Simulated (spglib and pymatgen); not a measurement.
**BaAs₂Pd structure problem**

Space group Cmcm (No. 63); a = 4.745 Å, b = 17.358 Å, c = 4.618 Å, α = 90.00°, β = 90.00°, γ = 90.00°

```json
[
 {"atom": "Ba", "site": "4c", "symmetry": "m2m", "x": "0.0000", "y": "0.3945", "z": "0.2500"},
 {"atom": "As", "site": "4c", "symmetry": "m2m", "x": "0.0000", "y": "0.0386", "z": "0.2500"},
 {"atom": "As", "site": "4c", "symmetry": "m2m", "x": "0.0000", "y": "0.2495", "z": "0.7500"},
 {"atom": "Pd", "site": "4c", "symmetry": "m2m", "x": "0.0000", "y": "0.1881", "z": "0.2500"}
]
```

### Question
List the spots of the zero-order Laue zone for the beam along [001].

### Answer
one of each Friedel pair, out to 0.58 1/Å (kinematic intensities, thin crystal, no double diffraction; above 0.5 % of the strongest):

| hkl | g (1/Å) | d (Å) | I (%) |
|---|---|---|---|
| 020 | 0.115 | 8.679 | 1.4 |
| 130 | 0.273 | 3.669 | 1.0 |
| 1 -3 0 | 0.273 | 3.669 | 1.0 |
| 060 | 0.346 | 2.893 | 7.6 |
| 150 | 0.357 | 2.802 | 54 |
| 1 -5 0 | 0.357 | 2.802 | 54 |
| 200 | 0.422 | 2.372 | 100 |
| 220 | 0.437 | 2.288 | 1.6 |
| 2 -2 0 | 0.437 | 2.288 | 1.6 |
| 170 | 0.455 | 2.198 | 1.1 |
| 1 -7 0 | 0.455 | 2.198 | 1.1 |
| 260 | 0.545 | 1.834 | 2.8 |
| 2 -6 0 | 0.545 | 1.834 | 2.8 |
| 190 | 0.560 | 1.787 | 16 |
| 1 -9 0 | 0.560 | 1.787 | 16 |
| 0 10 0 | 0.576 | 1.736 | 1.6 |

Coordinates from mp-9767 of the Materials Project (computed, not measured). Worked out with spglib and pymatgen to 0.01 Å.
